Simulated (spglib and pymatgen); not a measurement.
Space group Pbam (No. 55); a = 5.9003 Å, b = 11.4291 Å, c = 3.4128 Å, α = β = γ = 90.00°

| atom | site | symmetry | x | y | z |
|---|---|---|---|---|---|
| Tb | 4h | ..m | 0.1267 | 0.1503 | 0.5000 |
| Co | 4h | ..m | 0.1332 | 0.4116 | 0.5000 |
| B | 4g | ..m | 0.3882 | 0.0460 | 0.0000 |
| B | 4g | ..m | 0.3601 | 0.4671 | 0.0000 |
| B | 4g | ..m | 0.4780 | 0.1896 | 0.0000 |
| B | 4g | ..m | 0.2820 | 0.3162 | 0.0000 |

Question: Decompose the zone-centre vibrations into irreducible representations and say which are IR or Raman active.

Answer: Point group mmm, 24 atoms in the primitive cell, 72 modes. Γ = 12Ag + 12B1g + 6B2g + 6B3g + 6Au + 6B1u + 12B2u + 12B3u. Acoustic: B1u + B2u + B3u. IR active: 5B1u + 11B2u + 11B3u. Raman active: 12Ag + 12B1g + 6B2g + 6B3g. Silent: 6Au. (Labels as in phonopy's character tables, standard setting.)

Coordinates from mp-1208336 of the Materials Project (computed, not measured). (spglib and pymatgen; tolerance 0.01 Å.)
